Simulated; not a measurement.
Computed with B3LYP-D3(BJ)/def2-TZVP. No frequencies were computed at this level.

Input for the program:
```yaml
crystal:
  periodic: [false, false, false]
  atoms:
    - { symbol: C, position_ang: [-1.306158, -0.063843, 0.100388] }
    - { symbol: C, position_ang: [0.023136, 0.454771, -0.432552] }
    - { symbol: C, position_ang: [1.19252, -0.224056, 0.259275] }
    - { symbol: F, position_ang: [2.371214, 0.318709, -0.138657] }
    - { symbol: F, position_ang: [1.256977, -1.538578, -0.069174] }
    - { symbol: H, position_ang: [-1.378666, -1.138598, -0.047385] }
    - { symbol: H, position_ang: [-2.129469, 0.413595, -0.423303] }
    - { symbol: H, position_ang: [-1.403049, 0.147498, 1.163009] }
    - { symbol: H, position_ang: [0.106015, 0.261598, -1.503779] }
    - { symbol: H, position_ang: [0.11661, 1.528951, -0.265904] }
    - { symbol: H, position_ang: [1.150867, -0.160048, 1.358081] }
basis:
  gaussian: { orbitals: def2-tzvp }
hamiltonian:
  xc: b3lyp
  dispersion: d3bj
relax:
  max_steps: 150
```

Output:

```
Functional definition: B3LYP
1116 factors; their error is unknown
mean field evaluation 1: about -8638.8304 eV, gradient 6.2e1 eV
mean field evaluation 2: about -8635.0888 eV, gradient 7.2e1 eV
mean field evaluation 4: about -8646.7842 eV, gradient 2.5e0 eV
mean field evaluation 8: about -8646.7911 eV, gradient 3.8e-2 eV
mean field evaluation 16: about -8646.7816 eV, gradient 2.0e-4 eV
mean field -8646.78160952 eV, -317.7633631508 hartree, gradient 7.3e-6 eV, S^2 0.000000; 0 other end points of the search recorded, 0 dependent functions left out
reference -8646.78184348 eV, -317.7633717486 hartree; 21, 21 occupied and 170, 170 virtual orbitals, 1116 factors
relax step   1: F+E_penalty+E_count = -8647.07359386 eV  Δ(F+E_penalty+E_count) = +0.000e0 eV  max|allowed force component| = 6.010e-1 eV/Å  Δτ_max = 0.0000 Å  (29 SCF iters, accepted)
these checks for a lower state are left out or cut short: starts, cluster_reference, orbital_swaps, neighbouring_geometries, increment
1116 factors; their error is unknown
mean field -8646.79765994 eV, -317.7639529927 hartree, gradient 1.5e-5 eV, S^2 0.000000; 0 other end points of the search recorded, 0 dependent functions left out
reference -8646.79789421 eV, -317.7639616021 hartree; 21, 21 occupied and 170, 170 virtual orbitals, 1116 factors
relax step   2: F+E_penalty+E_count = -8647.08885572 eV  Δ(F+E_penalty+E_count) = -1.526e-2 eV  max|allowed force component| = 3.095e-1 eV/Å  Δτ_max = 0.0236 Å  (31 SCF iters, accepted)
these checks for a lower state are left out or cut short: starts, cluster_reference, orbital_swaps, neighbouring_geometries, increment
1116 factors; their error is unknown
mean field evaluation 32: about -8646.8015 eV, gradient 1.5e-5 eV
mean field -8646.80145826 eV, -317.7640925786 hartree, gradient 1.5e-5 eV, S^2 0.000000; 0 other end points of the search recorded, 0 dependent functions left out
reference -8646.80169238 eV, -317.7641011823 hartree; 21, 21 occupied and 170, 170 virtual orbitals, 1116 factors
relax step   3: F+E_penalty+E_count = -8647.09255114 eV  Δ(F+E_penalty+E_count) = -3.695e-3 eV  max|allowed force component| = 8.006e-2 eV/Å  Δτ_max = 0.0176 Å  (31 SCF iters, accepted)
these checks for a lower state are left out or cut short: starts, cluster_reference, orbital_swaps, neighbouring_geometries, increment
1116 factors; their error is unknown
mean field -8646.80204816 eV, -317.7641142571 hartree, gradient 1.5e-5 eV, S^2 0.000000; 0 other end points of the search recorded, 0 dependent functions left out
reference -8646.80228227 eV, -317.7641228604 hartree; 21, 21 occupied and 170, 170 virtual orbitals, 1116 factors
relax step   4: F+E_penalty+E_count = -8647.09308668 eV  Δ(F+E_penalty+E_count) = -5.355e-4 eV  max|allowed force component| = 2.506e-2 eV/Å  Δτ_max = 0.0124 Å  (30 SCF iters, accepted)
these checks for a lower state are left out or cut short: starts, cluster_reference, orbital_swaps, neighbouring_geometries, increment
1116 factors; their error is unknown
mean field -8646.80228417 eV, -317.7641229301 hartree, gradient 1.5e-5 eV, S^2 0.000000; 0 other end points of the search recorded, 0 dependent functions left out
reference -8646.80251833 eV, -317.7641315352 hartree; 21, 21 occupied and 170, 170 virtual orbitals, 1116 factors
relax step   5: F+E_penalty+E_count = -8647.09338134 eV  Δ(F+E_penalty+E_count) = -2.947e-4 eV  max|allowed force component| = 3.869e-2 eV/Å  Δτ_max = 0.0161 Å  (31 SCF iters, accepted)
these checks for a lower state are left out or cut short: starts, cluster_reference, orbital_swaps, neighbouring_geometries, increment
1116 factors; their error is unknown
mean field -8646.80239651 eV, -317.7641270585 hartree, gradient 1.5e-5 eV, S^2 0.000000; 0 other end points of the search recorded, 0 dependent functions left out
reference -8646.80263079 eV, -317.7641356681 hartree; 21, 21 occupied and 170, 170 virtual orbitals, 1116 factors
relax step   6: F+E_penalty+E_count = -8647.09350736 eV  Δ(F+E_penalty+E_count) = -1.260e-4 eV  max|allowed force component| = 1.348e-2 eV/Å  Δτ_max = 0.0140 Å  (31 SCF iters, accepted)
these checks for a lower state are left out or cut short: starts, cluster_reference, orbital_swaps, neighbouring_geometries, increment
1116 factors; their error is unknown
mean field -8646.80236484 eV, -317.7641258948 hartree, gradient 1.5e-5 eV, S^2 0.000000; 0 other end points of the search recorded, 0 dependent functions left out
reference -8646.80259917 eV, -317.7641345061 hartree; 21, 21 occupied and 170, 170 virtual orbitals, 1116 factors
relax step   7: F+E_penalty+E_count = -8647.09350996 eV  Δ(F+E_penalty+E_count) = -2.594e-6 eV  max|allowed force component| = 6.548e-3 eV/Å  Δτ_max = 0.0043 Å  (32 SCF iters, accepted)
1116 factors; their error is unknown
mean field evaluation 64: about -8646.8019 eV, gradient 5.6e-1 eV
mean field -8646.80236484 eV, -317.7641258948 hartree, gradient 1.5e-5 eV, S^2 0.000000; 1 other end points of the search recorded, 0 dependent functions left out
reference -8646.80259917 eV, -317.7641345061 hartree; 21, 21 occupied and 170, 170 virtual orbitals, 1116 factors
Total energy: -8647.09374428 eV, -317.7748338917 hartree
Atom 0 at    -1.312498    -0.074124     0.089898 Å, force    -0.000477     0.002885    -0.004280 eV/Å
Atom 1 at     0.029329     0.447580    -0.416346 Å, force    -0.002698     0.000825     0.005169 eV/Å
Atom 2 at     1.199803    -0.211567     0.265473 Å, force    -0.006548     0.005865    -0.006036 eV/Å
Atom 3 at     2.378139     0.310715    -0.200526 Å, force     0.006212    -0.002527     0.000478 eV/Å
Atom 4 at     1.223531    -1.555663    -0.011358 Å, force     0.005178    -0.004618     0.001795 eV/Å
Atom 5 at    -1.411955    -1.143699    -0.094821 Å, force     0.000455    -0.000597     0.000091 eV/Å
Atom 6 at    -2.133996     0.434567    -0.414428 Å, force    -0.003774    -0.000561    -0.000631 eV/Å
Atom 7 at    -1.425995     0.095654     1.163002 Å, force     0.003400     0.000951    -0.001030 eV/Å
Atom 8 at     0.138164     0.278370    -1.490163 Å, force    -0.001866    -0.000253     0.001356 eV/Å
Atom 9 at     0.116679     1.522846    -0.244407 Å, force    -0.000906    -0.000318     0.000494 eV/Å
Atom 10 at     1.198796    -0.104679     1.353675 Å, force     0.001024    -0.001652     0.002595 eV/Å
Dipole moment:    -0.401387     0.236577     0.137126 e Å
```

Cost: about 50 core-seconds (a rough figure).
